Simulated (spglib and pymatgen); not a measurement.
Space group P2₁/m (No. 11); a = 7.067 Å, b = 16.353 Å, c = 10.797 Å, α = 90.00°, β = 102.22°, γ = 90.00°

```json
[
 {"atom": "Te", "site": "2a", "symmetry": "-1", "x": "0.0000", "y": "0.0000", "z": "0.0000"},
 {"atom": "Te", "site": "2e", "symmetry": "m", "x": "0.0102", "y": "0.2500", "z": "0.0062"},
 {"atom": "Te", "site": "4f", "symmetry": "1", "x": "0.5071", "y": "0.1256", "z": "0.0058"},
 {"atom": "Te", "site": "4f", "symmetry": "1", "x": "0.7740", "y": "0.0013", "z": "0.3285"},
 {"atom": "Te", "site": "2e", "symmetry": "m", "x": "0.7860", "y": "0.2500", "z": "0.3306"},
 {"atom": "Te", "site": "2e", "symmetry": "m", "x": "0.2367", "y": "0.2500", "z": "0.6662"},
 {"atom": "Te", "site": "4f", "symmetry": "1", "x": "0.2818", "y": "0.1249", "z": "0.3296"},
 {"atom": "Te", "site": "4f", "symmetry": "1", "x": "0.2621", "y": "0.6232", "z": "0.3358"},
 {"atom": "As", "site": "2e", "symmetry": "m", "x": "0.3801", "y": "0.7500", "z": "0.2027"},
 {"atom": "As", "site": "2e", "symmetry": "m", "x": "0.3971", "y": "0.2500", "z": "0.1778"},
 {"atom": "As", "site": "4f", "symmetry": "1", "x": "0.3970", "y": "0.0086", "z": "0.1703"},
 {"atom": "As", "site": "4f", "symmetry": "1", "x": "0.8969", "y": "0.1291", "z": "0.1725"},
 {"atom": "As", "site": "4f", "symmetry": "1", "x": "0.1108", "y": "0.1213", "z": "0.8167"}
]
```

Problem. List all atoms of the conventional cell.

Solution. 40 atoms, in fractional coordinates:

| atom | x | y | z |
|---|---|---|---|
| Te | 0.0000 | 0.0000 | 0.0000 |
| Te | 0.0000 | 0.5000 | 0.0000 |
| Te | 0.0102 | 0.2500 | 0.0062 |
| Te | 0.9898 | 0.7500 | 0.9938 |
| Te | 0.4929 | 0.6256 | 0.9942 |
| Te | 0.4929 | 0.8744 | 0.9942 |
| Te | 0.5071 | 0.1256 | 0.0058 |
| Te | 0.5071 | 0.3744 | 0.0058 |
| Te | 0.2260 | 0.5013 | 0.6715 |
| Te | 0.2260 | 0.9987 | 0.6715 |
| Te | 0.7740 | 0.0013 | 0.3285 |
| Te | 0.7740 | 0.4987 | 0.3285 |
| Te | 0.2140 | 0.7500 | 0.6694 |
| Te | 0.7860 | 0.2500 | 0.3306 |
| Te | 0.2367 | 0.2500 | 0.6662 |
| Te | 0.7633 | 0.7500 | 0.3338 |
| Te | 0.2818 | 0.1250 | 0.3296 |
| Te | 0.2818 | 0.3750 | 0.3296 |
| Te | 0.7182 | 0.6250 | 0.6704 |
| Te | 0.7182 | 0.8750 | 0.6704 |
| Te | 0.2621 | 0.6232 | 0.3358 |
| Te | 0.2621 | 0.8768 | 0.3358 |
| Te | 0.7379 | 0.1232 | 0.6642 |
| Te | 0.7379 | 0.3768 | 0.6642 |
| As | 0.3801 | 0.7500 | 0.2027 |
| As | 0.6199 | 0.2500 | 0.7973 |
| As | 0.3971 | 0.2500 | 0.1778 |
| As | 0.6029 | 0.7500 | 0.8222 |
| As | 0.3970 | 0.0086 | 0.1703 |
| As | 0.3970 | 0.4914 | 0.1703 |
| As | 0.6030 | 0.5086 | 0.8297 |
| As | 0.6030 | 0.9914 | 0.8297 |
| As | 0.1031 | 0.6291 | 0.8275 |
| As | 0.1031 | 0.8709 | 0.8275 |
| As | 0.8969 | 0.1291 | 0.1725 |
| As | 0.8969 | 0.3709 | 0.1725 |
| As | 0.1108 | 0.1213 | 0.8167 |
| As | 0.1108 | 0.3787 | 0.8167 |
| As | 0.8892 | 0.6213 | 0.1833 |
| As | 0.8892 | 0.8787 | 0.1833 |

Structure: Materials Project mp-1195735, relaxed with DFT. By spglib and pymatgen, symprec 0.01 Å.
